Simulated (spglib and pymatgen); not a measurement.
**MgSe$_{2}$O$_{5}$: one structure**

```cif
data_Mg4O20Se8
_chemical_formula_sum 'Mg4 Se8 O20'
_space_group_name_H-M_alt 'Pbcn'
_space_group_IT_number 60
_space_group_name_Hall '-P 2n 2ab'
_cell_length_a 6.82560
_cell_length_b 10.39517
_cell_length_c 6.01841
_cell_angle_alpha 90.000
_cell_angle_beta 90.000
_cell_angle_gamma 90.000
loop_
_atom_site_label
_atom_site_type_symbol
_atom_site_symmetry_multiplicity
_atom_site_Wyckoff_symbol
_atom_site_fract_x
_atom_site_fract_y
_atom_site_fract_z
_atom_site_occupancy
Mg1 Mg 4 c 0.00000 0.43948 0.25000 1
Se1 Se 8 d 0.13264 0.15434 0.02912 1
O1 O 4 c 0.00000 0.06827 0.25000 1
O2 O 8 d 0.19184 0.29155 0.15793 1
O3 O 8 d 0.34233 0.06741 0.04736 1
```

Task: Which lines does a powder of this crystal give with neutron radiation (λ = 1.5401 Å)?

Result: Simulated powder pattern, neutron, λ = 1.5401 Å (kinematic, ideal powder, no thermal factors, coherent scattering alone; the 30 strongest lines at most, above 1 %, up to 2θ = 90°):

```
2θ (°)  d (Å)  I/Imax (%)          hkl
------  -----  ----------  -----------
21.44   4.141          49        (111)
26.12   3.408         100        (121)
28.86   3.090          19        (130)
31.30   2.855          53        (211)
31.32   2.853          26        (220)
32.48   2.753          58        (102)
39.90   2.257          17        (202)
39.95   2.254          17        (231)
41.86   2.156          27        (132)
43.67   2.070          29        (222)
46.03   1.969          22        (321)
46.10   1.967          16        (042)
50.25   1.813          51        (331)
50.51   1.805          51        (123)
53.77   1.703          66        (251)
54.47   1.683          25        (133)
57.24   1.608          36        (332)
62.37   1.487          16        (351)
62.50   1.484          53        (402)
64.10   1.451          17        (170)
66.08   1.412          35        (153)
70.78   1.330          37        (253)
73.32   1.290          41  (521)+(413)
74.01   1.279          23        (234)
76.15   1.249          16        (181)
76.52   1.244          42        (370)
76.74   1.241          23        (272)
82.09   1.173          25        (025)
85.20   1.138          19        (600)
88.57   1.103          27  (523)+(424)
```

Coordinates from mp-16771 of the Materials Project (computed, not measured). Analysis: spglib and pymatgen, 0.01 Å.
